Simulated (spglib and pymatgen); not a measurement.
# Ca3SiO5: one structure

A powder of Ca3SiO5 is trigonal.

Simulated powder pattern, Cu Kα, λ = 1.54184 Å (kinematic, ideal powder, no thermal factors, no anomalous dispersion; the 18 strongest lines at most, above 1 %, up to 2θ = 90°):

```tsv
2θ (°)	I/Imax (%)
29.30	88
29.92	16
31.19	79
32.29	84
33.98	100
38.15	33
40.46	18
40.56	61
41.35	15
45.56	20
51.56	96
55.09	41
58.39	22
61.50	46
63.20	16
84.92	17
85.84	15
87.51	17
```

**Question.** What lattice and cell parameters give these lines?

**Answer.** Centring R, a = 7.0898 Å, b = 7.0898 Å, c = 25.8095 Å, α = 90.00°, β = 90.00°, γ = 120.00°. Lines: 29.30° (0 2 -2 1), 29.92° (2 0 -2 2), 31.19° (0009), 32.29° (0 2 -2 4), 33.98° (2 0 -2 5), 38.15° (0 2 -2 7), 40.46° (1 1 -2 9), 40.56° (2 0 -2 8), 41.35° (2 1 -3 4), 45.56° (0 3 -3 3)+(3 0 -3 3), 51.56° (2 2 -4 0), 55.09° (0 2 -2 13), 58.39° (2 0 -2 14), 61.50° (2 2 -4 9), 63.20° (0 4 -4 5), 84.92° (2 4 -6 4), 85.84° (4 2 -6 5), 87.51° (2 2 -4 18). The structure behind the pattern has space group R3m, hexagonal axes (No. 160); the lines alone need not fix it.

The structure is the DFT-relaxed one (GGA, GGA+U or r2SCAN) of Materials Project entry mp-27917. By spglib and pymatgen, symprec 0.01 Å.
